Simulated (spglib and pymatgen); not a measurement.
Simulated powder pattern, Cu Kα1, λ = 1.54056 Å (kinematic, ideal powder, no thermal factors, no anomalous dispersion; the 14 strongest lines at most, above 1 %, up to 2θ = 90°):

```json
[
 {"2θ (°)": "10.14", "I/Imax (%)": "25"},
 {"2θ (°)": "24.47", "I/Imax (%)": "14"},
 {"2θ (°)": "24.64", "I/Imax (%)": "35"},
 {"2θ (°)": "28.34", "I/Imax (%)": "96"},
 {"2θ (°)": "28.78", "I/Imax (%)": "100"},
 {"2θ (°)": "30.76", "I/Imax (%)": "47"},
 {"2θ (°)": "31.82", "I/Imax (%)": "15"},
 {"2θ (°)": "33.73", "I/Imax (%)": "13"},
 {"2θ (°)": "36.47", "I/Imax (%)": "24"},
 {"2θ (°)": "48.43", "I/Imax (%)": "30"},
 {"2θ (°)": "52.35", "I/Imax (%)": "23"},
 {"2θ (°)": "52.96", "I/Imax (%)": "15"},
 {"2θ (°)": "53.73", "I/Imax (%)": "23"},
 {"2θ (°)": "61.00", "I/Imax (%)": "13"}
]
```

Question: Pick the candidate that matches the pattern.
A. Ta2SnO6, Cc (No. 9), a = 17.4327 Å, b = 4.9232 Å, c = 5.6219 Å, α = γ = 90.00°, β = 91.43°
B. Ta2NiO6, P4₂/mnm (No. 136), a = b = 4.7301 Å, c = 9.0947 Å, α = β = γ = 90.00°
C. Ta2CrO6, P4₂/mnm (No. 136), a = b = 4.6986 Å, c = 9.1297 Å, α = β = γ = 90.00°
D. Ta3SnS6, P6₃/mcm (No. 193), a = b = 5.7960 Å, c = 14.5606 Å, α = β = 90.00°, γ = 120.00°

Answer: A, Ta2SnO6, Cc (No. 9), a = 17.4327 Å, b = 4.9232 Å, c = 5.6219 Å, α = γ = 90.00°, β = 91.43°

Other candidates: Ta3SnS6, DFT-relaxed, Materials Project mp-9132; Ta2CrO6, DFT-relaxed, Materials Project mp-21512; Ta2NiO6, DFT-relaxed, Materials Project mp-32308.

Coordinates from mp-556489 of the Materials Project (computed, not measured). Worked out with spglib and pymatgen to 0.01 Å.
